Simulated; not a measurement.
**BaNaBiWO6 (F-43m): how G0W0 depends on its starting point**

One-shot GW is not self-consistent; how far does the start matter for BaNaBiWO6 (F-43m)?

Program: an electronic-structure code. Level of theory: G0W0 on several functionals, plane waves, PAW. Results are calculated unless marked as measured.

Most raw output is cut from this account.

In doubt: masses and optical values from hybrid runs of this build are listed as unsure, which bears on the screening that GW takes from such a start.

### Step 1. The starting structure

It takes space group F-43m (No. 216, cubic). The conventional cell has a = 8.565 Å, b = 8.565 Å, c = 8.565 Å, α = 90.00°, β = 90.00°, γ = 90.00°. Nearest to Na lie 12 O at 3.04 Å. Ba has 12 O at 3.04 Å nearest. Nearest to Bi lie 6 O at 2.35 Å. W has 6 O at 1.94 Å nearest. Nearest to O lie 1 W at 1.94 Å and 1 Bi at 2.35 Å and 2 Ba at 3.04 Å and 2 Na at 3.04 Å. Farther neighbours and most contacts between anions are not listed.

The cell is the Materials Project's (PBE, PBE+U or r2SCAN) relaxed one; the ions were relaxed with PBE or PBE+U in the database cell. Spin-orbit coupling is left out unless a step names it.

### Step 2. G0W0 on PBE

G0W0 replaces the xc potential by the self-energy, built once from these orbitals. Only a window of levels is corrected, while the sums run over the empty bands that the input names. This step takes PAW set soft_1 files.

This step: G0W0 on PBE, plane waves, PAW; PAW set soft_1.

File input.yaml:

```yaml
crystal:
  lattice:
    - [0.0, 4.28260784, 4.28260784]
    - [4.28260784, 0.0, 4.28260784]
    - [4.28260784, 4.28260784, 0.0]
  atoms:
    - { symbol: Na, position: [0.75, 0.75, 0.75] }
    - { symbol: Ba, position: [0.25, 0.25, 0.25] }
    - { symbol: Bi, position: [0.0, 0.0, 0.0] }
    - { symbol: W, position: [0.5, 0.5, 0.5] }
    - { symbol: O, position: [0.7261785325, 0.2738214675, 0.2738214675] }
    - { symbol: O, position: [0.2738214675, 0.7261785325, 0.7261785325] }
    - { symbol: O, position: [0.7261785325, 0.7261785325, 0.2738214675] }
    - { symbol: O, position: [0.2738214675, 0.2738214675, 0.7261785325] }
    - { symbol: O, position: [0.2738214675, 0.7261785325, 0.2738214675] }
    - { symbol: O, position: [0.7261785325, 0.2738214675, 0.7261785325] }
kpoints:
  mp_grid: { grid: [4, 4, 4] }
hamiltonian:
  xc: pbe
  pseudopotentials: { kind: paw, paw: { folder: soft_1 } }
scf:
  occupations: { method: fixed }
gw:
  n_empty_bands: 861
  ecut_chi: 180.0
  qp_bands: [v3, c3]
  qp_kpoints: band_edges
  screening: { model: contour_deformation }
```

On the command line:

```sh
> dft run input.yaml --threads 2 --pin off --max-ram 92160MiB --backend cuda --events-out ev --progress --plain --runs-dir out --devices 1 --max-vram 13GiB
```

Wall time 56 s (1 × NVIDIA H100 80GB HBM3 (shared by 6 runs) with 2 threads of AMD EPYC 7R13 (Zen 3), shared host); peak memory 2.8 GiB.

This step gave:

```
bands summed                                 : 903
RPA ε∞ on this mesh (eigenvalues)            : 5.481, 5.481, 5.481
plane waves in the screening matrix          : 869
q-points in the mesh                         : 64
G0W0 gap on the mesh                         : 2.951 eV
k of the valence top                         : 0, 0, -0.5
k of the conduction bottom                   : 0, 0, -0.5
starting gap on the mesh                     : 2.013 eV
Z at the valence top                         : 0.7501
Z at the conduction bottom                   : 0.7769
least direct G0W0 gap on the computed points : 2.951 eV
```

The gap on the mesh goes from 2.01 eV to 2.95 eV, a correction of +0.94 eV. Between the two edge states, bare exchange in place of the xc potential would open the gap by 7.83 eV, and correlation takes back 6.89 eV.

### Step 3. G0W0 on r2SCAN

The same correction from a different start measures what one shot leaves open.

This step: G0W0 on r2SCAN, plane waves, PAW; PAW set soft_1.

input.yaml, as its differences from that of step 2:

```diff
@@ -19,3 +19,3 @@
 hamiltonian:
-  xc: pbe
+  xc: r2scan
   pseudopotentials: { kind: paw, paw: { folder: soft_1 } }
```

Elapsed: 61 s, on 1 × NVIDIA H100 80GB HBM3 (shared by 6 runs) with 2 threads; peak memory 3.3 GiB.

This step gave:

```yaml
bands_summed: 903
rpa_eps_infinity_on_this_mesh_eigenvalues: 4.894, 4.894, 4.894
plane_waves_in_the_screening_matrix: 869
q_points_in_the_mesh: 64
g0w0_gap_on_the_mesh: 3.127 eV
k_of_the_valence_top: 0, 0, -0.5
k_of_the_conduction_bottom: 0, 0, -0.5
starting_gap_on_the_mesh: 2.278 eV
z_at_the_valence_top: 0.7638
z_at_the_conduction_bottom: 0.7846
least_direct_g0w0_gap_on_the_computed_points: 3.127 eV
```

Against the run with 4×4×4 mesh, 861 empty bands, screening to 180 eV, PAW set soft_1 files on PBE, the gap moves by +0.18 eV, while the start moved by +0.26 eV.

### Step 4. G0W0 on HSE06

This step: G0W0 on HSE06, plane waves, PAW; PAW set soft_1.

input.yaml, as its differences from that of step 3:

```diff
@@ -19,3 +19,3 @@
 hamiltonian:
-  xc: r2scan
+  xc: hse06
   pseudopotentials: { kind: paw, paw: { folder: soft_1 } }
```

Elapsed: 2.1 min, on 1 × NVIDIA H100 80GB HBM3 (shared by 6 runs) with 2 threads; peak memory 3.1 GiB.

This step gave:

```
bands summed                                 : 903
RPA ε∞ on this mesh (eigenvalues)            : 4.233, 4.233, 4.233
plane waves in the screening matrix          : 869
G0W0 gap on the mesh                         : 3.389 eV
k of the valence top                         : 0, 0, -0.5
k of the conduction bottom                   : 0, 0, -0.5
starting gap on the mesh                     : 2.996 eV
least direct G0W0 gap on the computed points : 3.389 eV
```

Against the run with 4×4×4 mesh, 861 empty bands, screening to 180 eV, PAW set soft_1 files on r2SCAN, the gap moves by +0.26 eV, while the start moved by +0.72 eV.

### Step 5. The starts together

All on the 4×4×4 mesh with 861 empty bands and screening to 180 eV. Times are wall times on 1 × NVIDIA H100 80GB HBM3 (shared by 6 runs) with 2 threads of AMD EPYC 7R13 (Zen 3), shared host, good to a factor of about two.

```
 start  starting gap (eV)  shift (eV)  G0W0 gap (eV)  RPA ε∞ (harmonic mean)  Z (valence, conduction)     time
   PBE               2.01       +0.94           2.95                    5.48               0.75, 0.78     56 s
r2SCAN               2.28       +0.85           3.13                    4.89               0.76, 0.78     61 s
 HSE06               3.00       +0.39           3.39                    4.23               0.79, 0.81  2.1 min
```

How the two edges are built up, in eV (the quasiparticle level is the starting level plus Σx plus Σc less Vxc):

| run | edge | start | Σx | Σc | Vxc | Z | QP |
| --- | --- | --- | --- | --- | --- | --- | --- |
| PBE | valence top | 8.34 | -25.42 | 2.70 | -22.28 | 0.75 | 7.91 |
| PBE | conduction bottom | 10.35 | -13.31 | -4.19 | -18.00 | 0.78 | 10.86 |
| r2SCAN | valence top | 8.10 | -25.42 | 2.57 | -22.57 | 0.76 | 7.83 |
| r2SCAN | conduction bottom | 10.38 | -13.55 | -4.25 | -18.37 | 0.78 | 10.96 |
| HSE06 | valence top | 7.63 | -25.33 | 2.35 | -22.93 | 0.79 | 7.59 |
| HSE06 | conduction bottom | 10.63 | -12.87 | -4.10 | -17.32 | 0.81 | 10.98 |

For a hybrid start, Vxc holds its share of exact exchange.

### Step 6. What came out

* G0W0@PBE: 2.95 eV (start 2.01 eV)
* G0W0@r2SCAN: 3.13 eV (start 2.28 eV)
* G0W0@HSE06: 3.39 eV (start 3.00 eV)
* known limits: not at the basis limit; no spin-orbit coupling

The starting gaps span 0.98 eV and the G0W0 gaps 0.44 eV. Between PBE and HSE06, 0.44 eV of the 0.98 eV survives, 45 %. HSE06 screens less than PBE (ε∞ 4.23 against 5.48). Of the 0.44 eV by which its G0W0 gap is higher, the correlation part gives +0.44 eV, and exchange with the one-particle terms, which follow the orbitals, +0.002 eV. The smallest correction, +0.39 eV, is on HSE06, the start nearest to reproducing itself. Bands and cutoff are finite, so the gap is not at the basis limit. The miss can reach some tenths of an eV and take either sign; the mesh is an error of its own. Where an edge is built on 6p states of lead, bismuth or thallium, scalar-relativistic gaps usually stand too wide, by a few tenths to over one eV. The many-body steps are scalar-relativistic: spin-orbit coupling is not in them.

[Paths, hosts, dates, memory and timing lines, banners, echoed tables and standing remarks are left out of the program output.]

[Logs are printed without paths, hosts, clocks, repeated set-up lines and the standing remarks that a program may print on its own settings, such as how far it seeks lower states.]

[Runs of the session that timed out or met a known fault of the program may be left out.]

[Cells called generated may have been cut or substituted from an entry of the Crystallography Open Database or the Materials Project.]

[Hosts, paths, dates, database ids (printed as entryN), source tags and the programs' standing remarks are cut or masked in the printed files.]
